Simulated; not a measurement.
# Stack of 1T-SbTeCl under Sb2Se3 quintuple layer, shifted by two thirds of the diagonal in a perpendicular field, part 4 of 4

Wanted: the out-of-plane response of the stack of 1T-SbTeCl under Sb2Se3 quintuple layer, shifted by two thirds of the diagonal. A positive field points along +c.

Plane-wave DFT, r2SCAN-D4, built-in PAW (the session's first sound run).

So far, equivalent conductor thickness p/(ε₀AE) (Å): step 9 (response, atoms held, r2SCAN-D4) 14.1; step 12 (LDA) 14.5; step 15 (PBE) 14.4; step 18 (r2SCAN) 14.2; step 22 (HSE06) 14.1.

### Step 23. A changed input: basis.xc_grid = 3 and accuracy = "high"

This step: plane-wave DFT, r2SCAN-D4, built-in PAW.

A run with a changed input: it repeats the earlier run at 0.03 V/Å with basis.xc_grid to 3 and accuracy to high.

Input file input.yaml:

```yaml
crystal:
  lattice:
    - [4.0678699016, 0.0, 0.0]
    - [-2.0339349508, 3.5228786741, 0.0]
    - [0.0, 0.0, 31.4605635149]
  atoms:
    - { symbol: Cl, position: [0.6666666667, 0.3333333333, 0.2860724346] }
    - { symbol: Sb, position: [0.0, 0.0, 0.3383344785] }
    - { symbol: Te, position: [0.3333333333, 0.6666666667, 0.3945446958] }
    - { symbol: Se, position: [0.0, 0.0, 0.4983914583] }
    - { symbol: Sb, position: [0.3333333333, 0.6666666667, 0.5469189616] }
    - { symbol: Se, position: [0.6666666667, 0.3333333333, 0.6061793576] }
    - { symbol: Sb, position: [0.0, 0.0, 0.6655989018] }
    - { symbol: Se, position: [0.3333333333, 0.6666666667, 0.7139275654] }
kpoints:
  mp_grid: { grid: [12, 12, 1] }
  band_path:
    path: [[0, 0, 0], [0.5, 0, 0], [0.33333333, 0.33333333, 0], [0, 0, 0]]
    npoints: 16
hamiltonian:
  xc: r2scan
  dispersion: d4
scf:
  occupations: { method: fermi_dirac, width: 0.02585 }
  convergence: { dr2_threshold: 1.0e-10 }
efield:
  axis: 3
  dipole_correction: true
  ramp_position: 0.97
  ramp_width: 0.06
  amplitude: 0.03
output:
  write_potential: true
  write_density: true
  volumetric_format: npy
basis:
  xc_grid: 3
accuracy: high
```

Launch:

```
> dft run input.yaml --threads 8 --pin off --max-ram 12288MiB --backend cpu --events-out ev --progress --plain --runs-dir out
```

Numbers of over 12 decimals in the logs are rounded to 6 here.

What it wrote:

```text
[...]
Crystal: 8 atoms, lattice volume = 450.849 Å³
Basis set: ecut = 500 eV, 11545 PW (Γ), exchange–correlation on 108×108×810 points (27 copies of the dense FFT grid, shifted against one another)
Bands: 70, of which v1, the nominal top of the filled ones, is band 58 counted from 1 (57 counted from 0)
Symmetry: 6 space group operations
[...]
k-points: 19 of 144 (time reversal used)
[...]
SCF iter   1: F=—  HF=-44013.795780 eV  |F-HF|=—  |Δ(HF+E_count)|=         —  Δρ=3.23e-3  dr2=1.43e-1  dr2_τ=1.30e-2  ethr=1.77e-3  p=0.085 e·Å  D=3.41e-2 V/Å  ΔV_dip=-1.07 eV  dr2_dipole=4.52e-2  V_vac-E_F(+/−)=5.62/5.83 eV  ⟨swp⟩=10.4  Hψ=6144  notcnv=0  defer=12
[...]
SCF iter  18: F=-44013.822433 eV  HF=-44013.822433 eV  |F-HF|=2.18e-11  |Δ(HF+E_count)|=  1.75e-10  Δρ=2.65e-8  dr2=4.64e-11  dr2_τ=1.45e-13  ethr=1.00e-12  p=0.132 e·Å  D=5.28e-2 V/Å  ΔV_dip=-1.66 eV  dr2_dipole=3.54e-13  V_vac-E_F(+/−)=5.40/6.19 eV  ⟨swp⟩=2.6  Hψ=3024  notcnv=0
SCF 1 converged in 18 iterations: F = -44013.822433 eV  dr2 = 4.64e-11
[...]
SCF converged after 18 iterations
[...]
Free energy (F): -44013.822433 eV
[...]
Internal energy: -44013.822433 eV  (E = F + TS)
E sigma→0 (E₀):  -44013.822433 eV
Entropy (-TS):   -0.000000 eV (-0.000 meV/atom)
Fermi energy:    1.133378 eV
Dipole field:    D = 0.052790 V/Å  (p = 0.131529 e·Å, saw-weighted, corrected)
Work function:   not extracted (applied field tilts the vacuum); planar V_es + V_field profile in the machine report
[...]
--- Band table (eV; the first three rows and the last of 19) ---
  k-point 0: bands = [... 54 lower, 0.1169, 0.2482, 0.2482, 0.8065, 1.3933, 2.2494, 2.2494, 2.8529, ... 8 higher]
  k-point 1: bands = [... 54 lower, 0.0918, 0.1580, 0.4800, 0.8203, 1.7337, 2.1672, 2.3731, 3.0867, ... 8 higher]
  k-point 2: bands = [... 54 lower, -0.0495, 0.1076, 0.4870, 0.7506, 2.0570, 2.6503, 2.8378, 3.0360, ... 8 higher]
  k-point 18: bands = [... 54 lower, -0.9822, -0.0410, 0.1595, 0.3853, 2.7282, 3.5617, 3.5736, 3.6051, ... 8 higher]
```

Elapsed: 66 s, on 8 threads of Intel Xeon Platinum 8259CL at 2.50GHz (Skylake/Cascade Lake), shared host; peak memory 3.3 GiB.

Numbers from this step:

| Quantity | Value |
| --- | --- |
| dipole along the normal | 0.1315 e·Å |
| gap along the path | 0.5516 eV |
| smallest direct gap along the path | 0.5867 eV |
| gap, the smaller of path and mesh | 0.5516 eV |

The electronic bands at the labelled points (eV, zero at the Fermi level of the run, which the smearing sets inside the gap):

| point | band 55 | band 56 | band 57 | band 58 | band 59 | band 60 | band 61 | band 62 |
| --- | --- | --- | --- | --- | --- | --- | --- | --- |
| Γ | -1.02 | -0.89 | -0.89 | -0.33 | 0.26 | 1.12 | 1.12 | 1.72 |
| halfway | -1.75 | -1.41 | -0.66 | -0.46 | 0.97 | 1.76 | 1.92 | 2.22 |
| M | -1.95 | -1.74 | -1.53 | -0.95 | 0.97 | 1.94 | 2.03 | 2.42 |
| halfway | -2.00 | -1.61 | -0.98 | -0.69 | 1.64 | 1.72 | 2.40 | 2.63 |
| K | -2.12 | -1.17 | -0.97 | -0.75 | 1.59 | 2.43 | 2.44 | 2.47 |
| halfway | -1.74 | -1.02 | -0.76 | -0.47 | 1.34 | 1.76 | 2.19 | 2.45 |
| Γ | -1.02 | -0.89 | -0.89 | -0.33 | 0.26 | 1.12 | 1.12 | 1.72 |

| quantity | this run | earlier run | difference |
| --- | --- | --- | --- |
| dipole along the normal (e·Å) | 0.1315 | 0.1315 | 1.9e-6 |
| gap along the path (eV) | 0.5516 | 0.5516 | 0 |
| smallest direct gap along the path (eV) | 0.5867 | 0.5867 | 0 |

Nothing in the table moves by 0.01 in its unit (for the dipole 0.5 % and 5e-5 e·Å).

### Step 24. A changed input

Another changed input: it repeats the earlier run at 0.03 V/Å with basis.ecutrho_ratio to 9, scf.mixing.algorithm to msr1, scf.mixing.beta to 0.5, scf.mixing.ndim to 16 and crystal.symmetry to detect: false.

input.yaml: that of step 23 with these lines changed.

```diff
@@ -14,2 +14,3 @@
     - { symbol: Se, position: [0.3333333333, 0.6666666667, 0.7139275654] }
+  symmetry: { detect: false }
 kpoints:
@@ -25,2 +26,3 @@
   convergence: { dr2_threshold: 1.0e-10 }
+  mixing: { algorithm: msr1, beta: 0.5, ndim: 16 }
 efield:
@@ -36,3 +38,2 @@
 basis:
-  xc_grid: 3
-accuracy: high
+  ecutrho_ratio: 9
```

What it wrote:

```text
[...]
Crystal: 8 atoms, lattice volume = 450.849 Å³
Basis set: ecut = 500 eV, 11545 PW (Γ), exchange–correlation on 180×180×1440 points (64 copies of the dense FFT grid, shifted against one another)
Bands: 70, of which v1, the nominal top of the filled ones, is band 58 counted from 1 (57 counted from 0)
Symmetry: 1 space group operations
k-points: 74 of 144 (time reversal used)
[...]
SCF iter   1: F=—  HF=-44013.795861 eV  |F-HF|=—  |Δ(HF+E_count)|=         —  Δρ=3.23e-3  dr2=1.44e-1  dr2_τ=1.30e-2  ethr=1.77e-3  p=0.085 e·Å  D=3.41e-2 V/Å  ΔV_dip=-1.07 eV  dr2_dipole=4.51e-2  V_vac-E_F(+/−)=5.62/5.83 eV  ⟨swp⟩=10.5  Hψ=23824  notcnv=0  defer=45
[...]
SCF iter  17: F=-44013.822429 eV  HF=-44013.822429 eV  |F-HF|=1.75e-10  |Δ(HF+E_count)|=  2.91e-11  Δρ=2.09e-8  dr2=2.24e-11  dr2_τ=9.80e-14  ethr=1.00e-12  p=0.132 e·Å  D=5.28e-2 V/Å  ΔV_dip=-1.66 eV  dr2_dipole=4.72e-12  V_vac-E_F(+/−)=5.40/6.19 eV  ⟨swp⟩=1.6  Hψ=10900  notcnv=0
SCF 1 converged in 17 iterations: F = -44013.822429 eV  dr2 = 2.24e-11
[...]
SCF converged after 17 iterations
[...]
Free energy (F): -44013.822429 eV
[...]
Internal energy: -44013.822428 eV  (E = F + TS)
E sigma→0 (E₀):  -44013.822429 eV
Entropy (-TS):   -0.000000 eV (-0.000 meV/atom)
Fermi energy:    1.133376 eV
Dipole field:    D = 0.052792 V/Å  (p = 0.131533 e·Å, saw-weighted, corrected)
Work function:   not extracted (applied field tilts the vacuum); planar V_es + V_field profile in the machine report
[...]
--- Band table (eV; the first three rows and the last of 74) ---
  k-point 0: bands = [... 54 lower, 0.1169, 0.2482, 0.2482, 0.8065, 1.3932, 2.2494, 2.2494, 2.8529, ... 8 higher]
  k-point 1: bands = [... 54 lower, 0.0918, 0.1580, 0.4800, 0.8203, 1.7337, 2.1672, 2.3731, 3.0867, ... 8 higher]
  k-point 2: bands = [... 54 lower, -0.0495, 0.1076, 0.4870, 0.7506, 2.0570, 2.6503, 2.8378, 3.0360, ... 8 higher]
  k-point 73: bands = [... 54 lower, -0.8189, -0.6102, -0.3946, 0.1877, 2.1082, 3.0685, 3.1662, 3.5517, ... 8 higher]
```

Run time: 3.5 min. Hardware: 8 threads; peak memory 6.1 GiB.

Electronic bands along the path, in eV, zero at the Fermi level of the run, which the smearing sets inside the gap:

(Unchanged from step 23.)

| quantity | this run | earlier run | difference |
| --- | --- | --- | --- |
| dipole along the normal (e·Å) | 0.1315 | 0.1315 | 5.4e-6 |
| gap along the path (eV) | 0.5516 | 0.5516 | -1.0e-6 |
| smallest direct gap along the path (eV) | 0.5867 | 0.5867 | -2.0e-6 |

Nothing in the table moves by 0.01 in its unit (for the dipole 0.5 % and 5e-5 e·Å). The run took 17 SCF cycles against 18.

The path shows an indirect gap of 0.55 eV (valence top between Γ and M, conduction bottom at Γ). The least direct gap is 0.59 eV.

### Step 25. What came out

| Item | Value |
| --- | --- |
| gap without field | 0.540 eV |
| ionisation energy, upper face | 5.48 eV |
| electron affinity, upper face | 4.94 eV |
| step between the vacuum levels | -1.24 eV |
| equivalent conductor thickness, atoms held | 14.1 Å |
| equivalent conductor thickness, LDA | 14.5 Å |
| equivalent conductor thickness, PBE | 14.4 Å |
| equivalent conductor thickness, r2SCAN | 14.2 Å |
| equivalent conductor thickness, HSE06 | 14.1 Å |

The induced dipole equals that of a perfect conductor 14.15 Å thick, while the outer atoms lie 13.46 Å apart; an out-of-plane ε follows only once a thickness t is chosen, by 1 − 1/ε = 14.15 Å / t. The two faces differ: the vacuum level above lies 1.24 eV lower than the one below. The gap goes from 0.54 eV to 0.43 eV at -0.25 V/Å. Across the functionals the thickness runs from 14.12 to 14.46 Å; those runs use a coarser k-mesh, so they are to be compared with each other. With the field reversed the gap is 0.63 eV at 0.25 V/Å. Semilocal functionals give gaps that are too small, and excitons are not included. Spin-orbit coupling is left out, which matters for the bands of elements this heavy.

[Logs are printed without paths, hosts, clocks, repeated set-up lines and the standing remarks that a program may print on its own settings, such as how far it seeks lower states.]

[Hosts, paths, dates, database ids (printed as entryN), source tags and the programs' standing remarks are cut or masked in the printed files.]

[Maps of the electrostatic potential energy from the program leave out the sawtooth potential of an applied field or a dipole correction, so their vacuum need not be flat; planar profiles and work functions include it.]
